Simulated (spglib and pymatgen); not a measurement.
```
CELL_PARAMETERS angstrom
      6.47331    -5.01661     0.00000
      6.47331     5.01661     0.00000
     -0.02132     0.00000     6.55380
ATOMIC_POSITIONS crystal
  Eu 0.75033 0.00871 0.46397
  Eu 0.24967 0.99129 0.53603
  Eu 0.99129 0.24967 0.03603
  Eu 0.00871 0.75033 0.96397
  Eu 0.59804 0.40196 0.75000
  Eu 0.40196 0.59804 0.25000
  Al 0.58041 0.82867 0.91475
  Al 0.41959 0.17133 0.08525
  Al 0.17133 0.41959 0.58525
  Al 0.82867 0.58041 0.41475
  P  0.70828 0.05924 0.97473
  P  0.29172 0.94076 0.02527
  P  0.94076 0.29172 0.52527
  P  0.05924 0.70828 0.47473
  P  0.57639 0.74111 0.57009
  P  0.42361 0.25889 0.42991
  P  0.25889 0.42361 0.92991
  P  0.74111 0.57639 0.07009
```

**Question.** Give the reciprocal lattice vectors (with 2π) and the volume of the Brillouin zone.

**Answer.** rows in 1/Å:
```
 0.4853  -0.6262   0.0016
 0.4853   0.6262   0.0016
 0.0000   0.0000   0.9587
```

Zone volume 0.5827 Å⁻³.

**Question.** How many irreducible k-points remain of a Γ-centred 6×6×8 mesh, with time reversal?

**Answer.** 89 of 288.

The structure is the DFT-relaxed one (GGA, GGA+U or r2SCAN) of Materials Project entry mp-1205409. (spglib and pymatgen; tolerance 0.01 Å.)
